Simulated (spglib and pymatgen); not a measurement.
**YHg in Pm-3m**

```cif
data_HgY
_chemical_formula_sum 'Y1 Hg1'
_space_group_name_H-M_alt 'Pm-3m'
_space_group_IT_number 221
_space_group_name_Hall '-P 4 2 3'
_cell_length_a 3.70624
_cell_length_b 3.70624
_cell_length_c 3.70624
_cell_angle_alpha 90.000
_cell_angle_beta 90.000
_cell_angle_gamma 90.000
loop_
_atom_site_label
_atom_site_type_symbol
_atom_site_symmetry_multiplicity
_atom_site_Wyckoff_symbol
_atom_site_fract_x
_atom_site_fract_y
_atom_site_fract_z
_atom_site_occupancy
Y1 Y 1 b 0.50000 0.50000 0.50000 1
Hg1 Hg 1 a 0.00000 0.00000 0.00000 1
```

Task: What layers does a cut along (211) meet, and what is the surface unit cell?

Result: Surface mesh 5.241 Å × 6.419 Å, angle 90.0°, area 33.65 Å². The stacking repeats (up to a lateral shift) every 1.513 Å. Layers (atoms within 0.1 Å grouped), per mesh:

```csv
layer,height (Å),atoms,gap to next (Å)
1,0.00,Y Hg,1.51
```

Coordinates from mp-2399 of the Materials Project (computed, not measured). Worked out with spglib and pymatgen to 0.01 Å.
